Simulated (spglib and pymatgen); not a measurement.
This cell was written in a non-standard basis with a shifted origin.

```
CrI3
1.0
    0.56180     3.10794     6.21175
    3.87876     5.74903     0.68155
  -16.01796    14.81033     1.85617
Cr I
6 18
Direct
  0.23992   0.16243   0.07384
  0.90814   0.49556   0.40717
  0.57305   0.49556   0.07384
  0.57440   0.16243   0.40717
  0.57325   0.83024   0.74051
  0.90638   0.16398   0.74051
  0.16412   0.85320   0.81616
  0.80968   0.82920   0.48250
  0.80941   0.49727   0.81564
  0.52171   0.47295   0.48282
  0.47479   0.82894   0.14949
  0.31656   0.47371   0.33204
  0.67301   0.82894   0.33152
  0.83136   0.18504   0.14917
  0.18647   0.47371   0.14897
  0.95943   0.85320   0.66486
  0.33786   0.82920   0.99851
  0.52054   0.14085   0.81584
  0.67007   0.49727   0.66538
  0.16630   0.18411   0.48230
  0.31536   0.14085   0.66518
  0.98208   0.47295   0.99819
  0.96034   0.18504   0.33184
  0.62633   0.18411   0.99871
```

Problem. What is the symmetry of this crystal? Give space group, standard cell and sites.

Solution. Trigonal, point group 32, Pearson symbol hP24; the primitive cell holds 24 atoms. Sites, in one of the equivalent choices of origin:

Space group P3₁12 (No. 151); a = b = 6.969 Å, c = 20.756 Å, α = β = 90.00°, γ = 120.00°

| atom | site | symmetry | x | y | z |
|---|---|---|---|---|---|
| Cr | 3a | ..2 | 0.2210 | 0.1105 | 0.0000 |
| Cr | 3a | ..2 | 0.5548 | 0.7774 | 0.0000 |
| I | 6c | 1 | 0.2009 | 0.0887 | 0.2582 |
| I | 6c | 1 | 0.2000 | 0.4442 | 0.4087 |
| I | 6c | 1 | 0.5318 | 0.4439 | 0.0756 |

Structure: Materials Project mp-1213805, relaxed with DFT. Analysis: spglib and pymatgen, 0.01 Å.
